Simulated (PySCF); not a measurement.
Gas-phase reaction: 2 GaHCl2 + 4 H ⇌ Ga2H6 + 4 Cl

Method: PySCF energies plus ideal-gas RRHO corrections (1 bar). † marks an energy on the PBE0/def2-TZVP geometry and frequencies. MP2 and CCSD(T) freeze the core. Open shells (unrestricted): H (multiplicity 2), Cl (multiplicity 2); the rest are closed-shell singlets. Spin-orbit splitting is ignored; it lowers the true energy and changes the entropy of Cl. Ga: all electrons, no relativistic terms. GaHCl2, Ga2H6: computed as isolated molecules; such fragments, hydroxides, amides, oligomers or adducts are transient or little studied in the gas. MP2 isn't extrapolated to the basis-set limit. CCSD(T) isn't extrapolated to the basis-set limit.

CCSD(T)/def2-SVP† gives ΔH°(298 K) = 275 kJ.

**Question.** What do ωB97M-V/def2-TZVP†, MP2/def2-TZVPP†, MP2/def2-SVP† give?

**Answer.** ωB97M-V/def2-TZVP†: 339 kJ; MP2/def2-TZVPP†: 406 kJ; MP2/def2-SVP†: 378 kJ. For scale, ΔH°(298 K) is 275 kJ at this level, 339 kJ at ωB97M-V/def2-TZVP†, and runs from 245 to 406 kJ over the 19 levels computed.
